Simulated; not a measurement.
# W(110) / 3 layers V(110) / W(110): resistance against film thickness, part 2 of 2

Aim: what a thin film of another metal adds to the resistance, first W(110) / 3 layers V(110) / W(110).

unnamed code; plane-wave DFT, PBE, PAW files; ballistic transport by layer matching (Landauer), zero bias; PAW set soft_1.

So far. Step 2 (With 3 layers): The lead's potential steps by 8.4 meV from period to period, small in itself. The program estimates the junction's conductance to 11 % from the k-mesh, 0.3 % from the leads' distance from neutral and 3.7 % from their steps. Step 3 (With 5 layers, film layers 5): The conductance of the junction is 5.4e14 S/m², 2.7 % over the 5.2e14 S/m² of the last finished run, within the error estimates, leads' steps apart, of 11 and 9.8 %.

## (4) With 6 layers, film layers 6

The stack now holds 6 film layers; the k-mesh follows the cell, and the energies span -0.27 to 0.27 eV.

System of this step: W(110) / 6 layers V(110) / W(110). The cell holds 14 atoms: 8 W and 6 V. Cell: a = 2.741 Å, b = 2.741 Å, c = 29.640 Å, α = 90.0°, β = 90.0°, γ = 109.5°. It derives from W and V. Regions: lead, 8 atoms (8 W); films, 6 atoms (6 V). The structure is stacked along c, and the current runs across the ab planes.

input.yaml reads:

```yaml
crystal:
  lattice:
    - [1.5824, -2.2378515411, 0.0]
    - [1.5824, 2.2378515411, 0.0]
    - [0.0, 0.0, 29.6396334]
  atoms:
    - { symbol: W, position: [0.0, 0.0, 0.037750999] }
    - { symbol: W, position: [0.5, 0.5, 0.113252997] }
    - { symbol: W, position: [0.0, 0.0, 0.188754995] }
    - { symbol: W, position: [0.5, 0.5, 0.2642569929] }
    - { symbol: V, position: [0.0, 0.0, 0.3350066599] }
    - { symbol: V, position: [0.5, 0.5, 0.401003996] }
    - { symbol: V, position: [0.0, 0.0, 0.467001332] }
    - { symbol: V, position: [0.5, 0.5, 0.532998668] }
    - { symbol: V, position: [0.0, 0.0, 0.598996004] }
    - { symbol: V, position: [0.5, 0.5, 0.6649933401] }
    - { symbol: W, position: [0.0, 0.0, 0.7357430071] }
    - { symbol: W, position: [0.5, 0.5, 0.811245005] }
    - { symbol: W, position: [0.0, 0.0, 0.886747003] }
    - { symbol: W, position: [0.5, 0.5, 0.962249001] }
kpoints:
  mp_grid: { grid: [14, 14, 1] }
hamiltonian:
  xc: pbe
  pseudopotentials: { kind: paw, paw: { folder: soft_1 } }
scf:
  occupations: { method: fermi_dirac, width: 0.1 }
output:
  transmission:
    leads: [[0, 1]]
    kmesh: [28, 28]
    e_range: [-0.27, 0.27]
    de: 0.036
  write_potential: true
  write_density: true
  volumetric_format: npy
```

Launch:

```bash
> dft run input.yaml --threads 4 --pin off --max-ram 8192MiB --backend cpu --events-out ev --progress --plain --runs-dir out
```

Numbers of over 12 decimals in the logs are rounded to 6 here.

The log of the run:

```text
[...]
Crystal: 14 atoms, lattice volume = 209.918 Å³
Basis set: ecut = 420 eV, 4153 PW (Γ)
Bands: 114, of which v1, the nominal top of the filled ones, is band 95 counted from 1 (94 counted from 0)
Symmetry: 8 space group operations
[...]
k-points: 57 of 196
[...]
--- Transmission ---
  basis      : 63 plane waves across, 40 finite elements along
  points     : 211, standing for a mesh of 28 x 28
[...]
filled         : 10.4 meV under the level at which it is neutral
    channels       : 8.367347e-1 a spin
[...]
slowest decay  : 0.0148 /Å at (-0.4643, 0.2143)
  junction   : crystal 0 to crystal 0, 0.70 to 28.10 Å
    transmission   : 4.892616e-1 a spin
[...]
resistance     : 7.6320e-4 Ω µm² beyond half of each lead's own
[key lines of the parts left out:]
SCF converged after 12 iterations
Free energy (F): -100562.061822 eV
Fermi energy:    19.839162 eV
```

It took 74 s on 4 threads of Intel Xeon 6975P-C (Granite Rapids), shared host; peak memory 1.4 GiB; 4.4 min of CPU time.

This step gave:

```
free energy                                                                : -100562.0618 eV
energy at zero smearing                                                    : -100561.8638 eV
Fermi energy                                                               : 19.84 eV
step of the lead's potential                                               : 27.7 meV
ballistic conductance of the lead                                          : 9.09e14 S/m²
estimated errors of the lead's conductance                                 : 0, 8.4, 1 % (band edges, k-mesh, distance from neutral)
lead conductance per cell                                                  : 0.8308 G₀
junction conductance per cell                                              : 0.4905 G₀
estimated errors of the junction's conductance                             : 0.2, 0, 11.1, 16.4, 0.1 % (energy step, band edges, k-mesh, leads' steps, distance from neutral)
area resistance that the stack adds (contact term taken off, spin by spin) : 0.7632 fΩ m²
```

Per spin. The transmission, zone mean by energy, zero at the Fermi level:

| energy (eV) | transmission, zone mean |
| --- | --- |
| -0.270 | 0.489 |
| -0.234 | 0.476 |
| -0.198 | 0.464 |
| -0.162 | 0.462 |
| -0.126 | 0.470 |
| -0.090 | 0.479 |
| -0.054 | 0.488 |
| -0.018 | 0.490 |
| 0.018 | 0.489 |
| 0.054 | 0.490 |
| 0.090 | 0.497 |
| 0.126 | 0.487 |
| 0.162 | 0.484 |
| 0.198 | 0.470 |
| 0.234 | 0.465 |
| 0.270 | 0.459 |

The conductance of the junction is 5.4e14 S/m², 0.065 % under the 5.4e14 S/m² of the last finished run, within the error estimates, leads' steps apart, of 9.8 and 11 %. The estimate from the leads' steps, 16 %, is larger still.

## (5) With 8 layers, film layers 8

The stack now holds 8 film layers; the k-mesh follows the cell, and the energies span -0.27 to 0.27 eV.

System of this step: W(110) / 8 layers V(110) / W(110). The cell holds 16 atoms: 8 W and 8 V. Cell: a = 2.741 Å, b = 2.741 Å, c = 33.552 Å, α = 90.0°, β = 90.0°, γ = 109.5°. It derives from W and V. Regions: lead, 8 atoms (8 W); films, 8 atoms (8 V). The structure is stacked along c, and the current runs across the ab planes.

input.yaml, the sections that differ from step 4:

```yaml
crystal:
  lattice:
    - [1.5824, -2.2378515411, 0.0]
    - [1.5824, 2.2378515411, 0.0]
    - [0.0, 0.0, 33.5519070904]
  atoms:
    - { symbol: W, position: [0.0, 0.0, 0.033349096] }
    - { symbol: W, position: [0.5, 0.5, 0.100047288] }
    - { symbol: W, position: [0.0, 0.0, 0.16674548] }
    - { symbol: W, position: [0.5, 0.5, 0.233443672] }
    - { symbol: V, position: [0.0, 0.0, 0.295943672] }
    - { symbol: V, position: [0.5, 0.5, 0.35424548] }
    - { symbol: V, position: [0.0, 0.0, 0.412547288] }
    - { symbol: V, position: [0.5, 0.5, 0.470849096] }
    - { symbol: V, position: [0.0, 0.0, 0.529150904] }
    - { symbol: V, position: [0.5, 0.5, 0.587452712] }
    - { symbol: V, position: [0.0, 0.0, 0.64575452] }
    - { symbol: V, position: [0.5, 0.5, 0.704056328] }
    - { symbol: W, position: [0.0, 0.0, 0.766556328] }
    - { symbol: W, position: [0.5, 0.5, 0.83325452] }
    - { symbol: W, position: [0.0, 0.0, 0.899952712] }
    - { symbol: W, position: [0.5, 0.5, 0.966650904] }
# kpoints, hamiltonian, scf, output: as in step 4
```

The log of the run:

```text
[...]
Crystal: 16 atoms, lattice volume = 237.626 Å³
Basis set: ecut = 420 eV, 4715 PW (Γ)
Bands: 130, of which v1, the nominal top of the filled ones, is band 108 counted from 1 (107 counted from 0)
Symmetry: 8 space group operations
[...]
k-points: 57 of 196
[...]
--- Transmission ---
  basis      : 63 plane waves across, 44 finite elements along
  points     : 211, standing for a mesh of 28 x 28
[...]
filled         : 10.0 meV under the level at which it is neutral
    channels       : 8.367347e-1 a spin
[...]
slowest decay  : 0.0144 /Å at (-0.4643, 0.2143)
  junction   : crystal 0 to crystal 0, 0.70 to 32.01 Å
    transmission   : 4.780244e-1 a spin
[...]
resistance     : 8.0469e-4 Ω µm² beyond half of each lead's own
[key lines of the parts left out:]
SCF converged after 13 iterations
Free energy (F): -106386.878692 eV
Fermi energy:    19.401050 eV
```

It took 1.8 min on 4 threads; peak memory 1.7 GiB.

This step gave:

```yaml
free_energy: -106386.8787 eV
energy_at_zero_smearing: -106386.6241 eV
fermi_energy: 19.40 eV
step_of_the_lead_s_potential: 27.3 meV
estimated_errors_of_the_lead_s_conductance: 0, 8.4, 0.9 % (band edges, k-mesh, distance from neutral)
lead_conductance_per_cell: 0.8310 G₀
conductance_of_the_junction: 5.25e14 S/m²
junction_conductance_per_cell: 0.4799 G₀
estimated_errors_of_the_junction_s_conductance: 0, 0.3, 9.4, 20.3, 0 % (energy step, band edges, k-mesh, leads' steps, distance from neutral)
area_resistance_that_the_stack_adds_contact_term_taken_off_spin_by_spin: 0.8047 fΩ m²
```

Per spin. The transmission, zone mean by energy, zero at the Fermi level:

| energy (eV) | transmission, zone mean |
| --- | --- |
| -0.270 | 0.482 |
| -0.234 | 0.465 |
| -0.198 | 0.455 |
| -0.162 | 0.470 |
| -0.126 | 0.470 |
| -0.090 | 0.480 |
| -0.054 | 0.480 |
| -0.018 | 0.476 |
| 0.018 | 0.478 |
| 0.054 | 0.481 |
| 0.090 | 0.486 |
| 0.126 | 0.470 |
| 0.162 | 0.480 |
| 0.198 | 0.487 |
| 0.234 | 0.460 |
| 0.270 | 0.446 |

The conductance of the junction is 5.3e14 S/m², 2.2 % under the 5.4e14 S/m² of the last finished run, within the error estimates, leads' steps apart, of 11 and 9.4 %. The estimate from the leads' steps, 20 %, is larger still.

## (6) With 10 layers, film layers 10

The stack now holds 10 film layers; the k-mesh follows the cell, and the energies span -0.27 to 0.27 eV.

System of this step: W(110) / 10 layers V(110) / W(110). The cell holds 18 atoms: 8 W and 10 V. Its edges and angles: a = 2.741 Å, b = 2.741 Å, c = 37.464 Å, α = 90.0°, β = 90.0°, γ = 109.5°. It derives from W and V. Regions: lead, 8 atoms (8 W); films, 10 atoms (10 V). The structure is stacked along c, and the current runs across the ab planes.

input.yaml, the sections that differ from step 5:

```yaml
crystal:
  lattice:
    - [1.5824, -2.2378515411, 0.0]
    - [1.5824, 2.2378515411, 0.0]
    - [0.0, 0.0, 37.4641807808]
  atoms:
    - { symbol: W, position: [0.0, 0.0, 0.0298665485] }
    - { symbol: W, position: [0.5, 0.5, 0.0895996454] }
    - { symbol: W, position: [0.0, 0.0, 0.1493327423] }
    - { symbol: W, position: [0.5, 0.5, 0.2090658392] }
    - { symbol: V, position: [0.0, 0.0, 0.2650391489] }
    - { symbol: V, position: [0.5, 0.5, 0.3172526713] }
    - { symbol: V, position: [0.0, 0.0, 0.3694661938] }
    - { symbol: V, position: [0.5, 0.5, 0.4216797163] }
    - { symbol: V, position: [0.0, 0.0, 0.4738932388] }
    - { symbol: V, position: [0.5, 0.5, 0.5261067612] }
    - { symbol: V, position: [0.0, 0.0, 0.5783202837] }
    - { symbol: V, position: [0.5, 0.5, 0.6305338062] }
    - { symbol: V, position: [0.0, 0.0, 0.6827473287] }
    - { symbol: V, position: [0.5, 0.5, 0.7349608511] }
    - { symbol: W, position: [0.0, 0.0, 0.7909341608] }
    - { symbol: W, position: [0.5, 0.5, 0.8506672577] }
    - { symbol: W, position: [0.0, 0.0, 0.9104003546] }
    - { symbol: W, position: [0.5, 0.5, 0.9701334515] }
# kpoints, hamiltonian, scf, output: as in step 5
```

The log of the run:

```text
[...]
Crystal: 18 atoms, lattice volume = 265.335 Å³
Basis set: ecut = 420 eV, 5267 PW (Γ)
Bands: 146, of which v1, the nominal top of the filled ones, is band 121 counted from 1 (120 counted from 0)
Symmetry: 8 space group operations
[...]
k-points: 57 of 196
[...]
--- Transmission ---
  basis      : 63 plane waves across, 49 finite elements along
  points     : 211, standing for a mesh of 28 x 28
[...]
filled         : 9.4 meV under the level at which it is neutral
    channels       : 8.367347e-1 a spin
[...]
slowest decay  : 0.0134 /Å at (-0.4643, 0.2143)
  junction   : crystal 0 to crystal 0, 0.70 to 35.92 Å
    transmission   : 4.934731e-1 a spin
[...]
resistance     : 7.5110e-4 Ω µm² beyond half of each lead's own
[key lines of the parts left out:]
SCF converged after 12 iterations
Free energy (F): -112211.710888 eV
Fermi energy:    19.054329 eV
```

Elapsed: 2.1 min, on 4 threads; peak memory 2.1 GiB; 7.6 min of CPU time.

Numbers from this step:

```yaml
free_energy: -112211.7109 eV
energy_at_zero_smearing: -112211.4115 eV
fermi_energy: 19.05 eV
step_of_the_lead_s_potential: 27.8 meV
ballistic_conductance_of_the_lead: 9.10e14 S/m²
lead_conductance_per_cell: 0.8315 G₀
conductance_of_the_junction: 5.40e14 S/m²
junction_conductance_per_cell: 0.4940 G₀
estimated_errors_of_the_junction_s_conductance: 0, 0.3, 9.8, 27.7, 0.2 % (energy step, band edges, k-mesh, leads' steps, distance from neutral)
area_resistance_that_the_stack_adds_contact_term_taken_off_spin_by_spin: 0.7511 fΩ m²
```

Per spin. The transmission, zone mean by energy, zero at the Fermi level:

| energy (eV) | transmission, zone mean |
| --- | --- |
| -0.270 | 0.477 |
| -0.234 | 0.470 |
| -0.198 | 0.454 |
| -0.162 | 0.464 |
| -0.126 | 0.473 |
| -0.090 | 0.477 |
| -0.054 | 0.488 |
| -0.018 | 0.493 |
| 0.018 | 0.493 |
| 0.054 | 0.498 |
| 0.090 | 0.498 |
| 0.126 | 0.484 |
| 0.162 | 0.469 |
| 0.198 | 0.462 |
| 0.234 | 0.459 |
| 0.270 | 0.451 |

The conductance of the junction is 5.4e14 S/m², 2.9 % over the 5.3e14 S/m² of the last finished run, within the error estimates, leads' steps apart, of 9.4 and 9.8 %. The estimate from the leads' steps, 28 %, is larger still.

## (7) Cost and result by level

Times are for 4 threads of Intel Xeon 6975P-C (Granite Rapids), shared host. The runs compared:

| no. | film layers | area resistance that the stack adds (contact term taken off, spin by spin) (fΩ m²) | conductance of the junction (S/m²) | time | memory (GiB) |
| --- | --- | --- | --- | --- | --- |
| 1 | 3 | 0.8131 | 5.23e14 | 2.3 min | 1.2 |
| 2 | 5 | 0.7701 | 5.37e14 | 70 s | 1.4 |
| 3 | 6 | 0.7632 | 5.37e14 | 74 s | 1.4 |
| 4 | 8 | 0.8047 | 5.25e14 | 1.8 min | 1.7 |
| 5 | 10 | 0.7511 | 5.40e14 | 2.1 min | 2.1 |

## (8) With 5 layers

A repeat with a deliberate mistake in the input, to see how the program answers it.

This step: plane-wave DFT, PBE, PAW files; ballistic transport by layer matching (Landauer), zero bias; changed: output.transmission.leads = [[0, 17]], scf.max_iter = 50.

System of this step: W(110) / 5 layers V(110) / W(110). The cell holds 14 atoms: 9 W and 5 V. Its edges and angles: a = 2.741 Å, b = 2.741 Å, c = 29.921 Å, α = 90.0°, β = 90.0°, γ = 109.5°. It derives from W and V. Regions: lead, 9 atoms (9 W); films, 5 atoms (5 V). The structure is stacked along c, and the current runs across the ab planes.

input.yaml reads:

```yaml
crystal:
  lattice:
    - [1.5824, -2.2378515411, 0.0]
    - [1.5824, 2.2378515411, 0.0]
    - [0.0, 0.0, 29.9213480959]
  atoms:
    - { symbol: W, position: [0.0, 0.0, 0.0373955668] }
    - { symbol: W, position: [0.5, 0.5, 0.1121867003] }
    - { symbol: W, position: [0.0, 0.0, 0.1869778338] }
    - { symbol: W, position: [0.5, 0.5, 0.2617689674] }
    - { symbol: V, position: [0.0, 0.0, 0.331852514] }
    - { symbol: V, position: [0.5, 0.5, 0.3972284736] }
    - { symbol: V, position: [0.0, 0.0, 0.4626044332] }
    - { symbol: V, position: [0.5, 0.5, 0.5279803929] }
    - { symbol: V, position: [0.0, 0.0, 0.5933563525] }
    - { symbol: W, position: [0.5, 0.5, 0.6634398991] }
    - { symbol: W, position: [0.0, 0.0, 0.7382310326] }
    - { symbol: W, position: [0.5, 0.5, 0.8130221662] }
    - { symbol: W, position: [0.0, 0.0, 0.8878132997] }
    - { symbol: W, position: [0.5, 0.5, 0.9626044332] }
kpoints:
  mp_grid: { grid: [14, 14, 1] }
hamiltonian:
  xc: pbe
  pseudopotentials: { kind: paw, paw: { folder: soft_1 } }
scf:
  occupations: { method: fermi_dirac, width: 0.1 }
  max_iter: 50
output:
  transmission:
    leads: [[0, 17]]
    kmesh: [28, 28]
    e_range: [-0.27, 0.27]
    de: 0.036
  write_potential: true
  write_density: true
  volumetric_format: npy
```

The log of the run:

```text
Error: inconsistent input (output.transmission.leads, crystal): the lead [0, 17] names a site that the cell does not have: it has 14, counted from 0.
List the leads and leave barriers out. Name each by two sites of one ion a step apart, counted from 0. A search, which can't tell a lead from a barrier or a film with its gap, finds:
  [12, 13]  W1, period 2.2379 Å from a height of 26.99 Å
  [6, 7]  V1, period 1.9561 Å from a height of 12.17 Å
```

The job ended after 0.05 s (4 threads; peak memory 0.11 GiB).

The run ended with an error.

The program's message: “Error: inconsistent input (output.transmission.leads, crystal): the lead [0, 17] names a site that the cell does not have: it has 14, counted from 0.”

The change that led to it: output.transmission.leads = [[0, 17]].

## (9) Results

```yaml
area_resistance_3_layers: 0.813 fΩ m²
area_resistance_5_layers: 0.770 fΩ m²
area_resistance_6_layers: 0.763 fΩ m²
area_resistance_8_layers: 0.805 fΩ m²
area_resistance_10_layers: 0.751 fΩ m²
```

What this shows: The stack adds 0.81 fΩ m² with 3 layers and 0.75 fΩ m² with 10. From 5 layers on no step exceeds the two runs' error estimates together, as expected where only the two interfaces scatter; half the mean, 0.39 fΩ m², is a rough coherent figure for one interface. Atoms sit on ideal sites and aren't relaxed. Spin-orbit coupling is left out, which matters for W. A lead's potential steps by up to 28 meV from period to period, which the log calls too much, so longer leads could move the result. The program's error estimate for the conductance, leads' steps apart, is near 11 %. The program's estimate of the error from the leads' steps alone runs to 28 %. V(110) is stretched by 4.6 % in plane to fit W(110), at its own atomic volume.

[Logs are printed without paths, hosts, clocks, repeated set-up lines and the standing remarks that a program may print on its own settings, such as how far it seeks lower states.]

[Hosts, paths, dates, database ids (printed as entryN), source tags and the programs' standing remarks are cut or masked in the printed files.]
